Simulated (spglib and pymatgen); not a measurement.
## KScTl2F6 in Fm-3m

Space group Fm-3m (No. 225); a = b = c = 9.170 Å, α = β = γ = 90.00°

```csv
atom,site,symmetry,x,y,z
K,4b,m-3m,0.5000,0.5000,0.5000
Sc,4a,m-3m,0.0000,0.0000,0.0000
Tl,8c,-43m,0.2500,0.2500,0.2500
F,24e,4m.m,0.0000,0.0000,0.2218
```

Task: Expand the sites to the full conventional cell.

Result: 40 atoms, in fractional coordinates:

| atom | x | y | z |
|---|---|---|---|
| K | 0.0000 | 0.0000 | 0.5000 |
| K | 0.0000 | 0.5000 | 0.0000 |
| K | 0.5000 | 0.0000 | 0.0000 |
| K | 0.5000 | 0.5000 | 0.5000 |
| Sc | 0.0000 | 0.0000 | 0.0000 |
| Sc | 0.0000 | 0.5000 | 0.5000 |
| Sc | 0.5000 | 0.0000 | 0.5000 |
| Sc | 0.5000 | 0.5000 | 0.0000 |
| Tl | 0.2500 | 0.2500 | 0.2500 |
| Tl | 0.2500 | 0.2500 | 0.7500 |
| Tl | 0.2500 | 0.7500 | 0.2500 |
| Tl | 0.2500 | 0.7500 | 0.7500 |
| Tl | 0.7500 | 0.2500 | 0.2500 |
| Tl | 0.7500 | 0.2500 | 0.7500 |
| Tl | 0.7500 | 0.7500 | 0.2500 |
| Tl | 0.7500 | 0.7500 | 0.7500 |
| F | 0.0000 | 0.0000 | 0.2218 |
| F | 0.0000 | 0.0000 | 0.7782 |
| F | 0.0000 | 0.2218 | 0.0000 |
| F | 0.0000 | 0.2782 | 0.5000 |
| F | 0.0000 | 0.5000 | 0.2782 |
| F | 0.0000 | 0.5000 | 0.7218 |
| F | 0.0000 | 0.7218 | 0.5000 |
| F | 0.0000 | 0.7782 | 0.0000 |
| F | 0.2218 | 0.0000 | 0.0000 |
| F | 0.2218 | 0.5000 | 0.5000 |
| F | 0.2782 | 0.0000 | 0.5000 |
| F | 0.2782 | 0.5000 | 0.0000 |
| F | 0.5000 | 0.0000 | 0.2782 |
| F | 0.5000 | 0.0000 | 0.7218 |
| F | 0.5000 | 0.2218 | 0.5000 |
| F | 0.5000 | 0.2782 | 0.0000 |
| F | 0.5000 | 0.5000 | 0.2218 |
| F | 0.5000 | 0.5000 | 0.7782 |
| F | 0.5000 | 0.7218 | 0.0000 |
| F | 0.5000 | 0.7782 | 0.5000 |
| F | 0.7218 | 0.0000 | 0.5000 |
| F | 0.7218 | 0.5000 | 0.0000 |
| F | 0.7782 | 0.0000 | 0.0000 |
| F | 0.7782 | 0.5000 | 0.5000 |

Structure: Materials Project mp-1205684, relaxed with DFT. By spglib and pymatgen, symprec 0.01 Å.
